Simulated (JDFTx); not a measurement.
System: ScPt(100) (Pm-3m bulk; lattice of mp-892, not re-optimised at this level), 1x1 cell of 5 atoms in 5 planes (Pt outermost, slab composition Sc2Pt3), area 10.82 Å² a face, 6.1 Å between the outermost planes in a cell 22.6 Å high; k mesh 6×6×1, Fermi width 0.01 Ha, no spin polarisation. Whether this polymorph is the ambient one wasn't checked. Neither spin polarisation nor a larger cell was tried.

Profiles through the double layer of this slab, charged, in linear PCM (GLSSA13), water, 2 M NaF; PBE, GBRV ultrasoft potentials, plane waves to 20/100 Ha, JDFTx (a modified build). z is the height above the outermost atoms, φ the plane-averaged electrostatic potential energy of an electron (zero in the bulk liquid), ρ_b the bound charge of solvent and ions, s the cavity shape function (0 in the solid, 1 in the liquid).

```json
[
 {"z (Å)": "0.86", "n (e/Å³)": "0.2141", "s": "0.00", "φ (eV)": "-1.589", "ρ_b (10⁻³ e/Å³)": "-0.26"},
 {"z (Å)": "1.32", "n (e/Å³)": "0.0463", "s": "0.00", "φ (eV)": "-1.225", "ρ_b (10⁻³ e/Å³)": "-4.79"},
 {"z (Å)": "1.78", "n (e/Å³)": "0.0108", "s": "0.05", "φ (eV)": "-0.285", "ρ_b (10⁻³ e/Å³)": "-13.21"},
 {"z (Å)": "2.24", "n (e/Å³)": "0.0027", "s": "0.50", "φ (eV)": "-0.050", "ρ_b (10⁻³ e/Å³)": "-2.79"},
 {"z (Å)": "2.70", "n (e/Å³)": "0.0007", "s": "0.97", "φ (eV)": "-0.037", "ρ_b (10⁻³ e/Å³)": "0.63"},
 {"z (Å)": "3.16", "n (e/Å³)": "0.0002", "s": "1.00", "φ (eV)": "-0.029", "ρ_b (10⁻³ e/Å³)": "0.20"},
 {"z (Å)": "3.62", "n (e/Å³)": "0.0001", "s": "1.00", "φ (eV)": "-0.024", "ρ_b (10⁻³ e/Å³)": "0.04"},
 {"z (Å)": "4.09", "n (e/Å³)": "0.0000", "s": "1.00", "φ (eV)": "-0.019", "ρ_b (10⁻³ e/Å³)": "0.00"},
 {"z (Å)": "4.55", "n (e/Å³)": "0.0000", "s": "1.00", "φ (eV)": "-0.015", "ρ_b (10⁻³ e/Å³)": "-0.01"},
 {"z (Å)": "5.01", "n (e/Å³)": "0.0000", "s": "1.00", "φ (eV)": "-0.012", "ρ_b (10⁻³ e/Å³)": "-0.01"},
 {"z (Å)": "5.47", "n (e/Å³)": "0.0000", "s": "1.00", "φ (eV)": "-0.010", "ρ_b (10⁻³ e/Å³)": "-0.01"},
 {"z (Å)": "5.93", "n (e/Å³)": "0.0000", "s": "1.00", "φ (eV)": "-0.008", "ρ_b (10⁻³ e/Å³)": "-0.01"},
 {"z (Å)": "6.39", "n (e/Å³)": "0.0000", "s": "1.00", "φ (eV)": "-0.007", "ρ_b (10⁻³ e/Å³)": "-0.01"},
 {"z (Å)": "6.85", "n (e/Å³)": "0.0000", "s": "1.00", "φ (eV)": "-0.005", "ρ_b (10⁻³ e/Å³)": "-0.01"},
 {"z (Å)": "7.31", "n (e/Å³)": "0.0000", "s": "1.00", "φ (eV)": "-0.004", "ρ_b (10⁻³ e/Å³)": "-0.01"},
 {"z (Å)": "7.78", "n (e/Å³)": "0.0000", "s": "1.00", "φ (eV)": "-0.003", "ρ_b (10⁻³ e/Å³)": "0.00"}
]
```

Question: Is the electrode positively or negatively charged, and roughly by how much?

Answer: Positively: σ = 15.0 μC/cm² per face. The liquid's bound charge is of the opposite sign overall, and far from the surface φ decays with the screening length (2.1 Å).
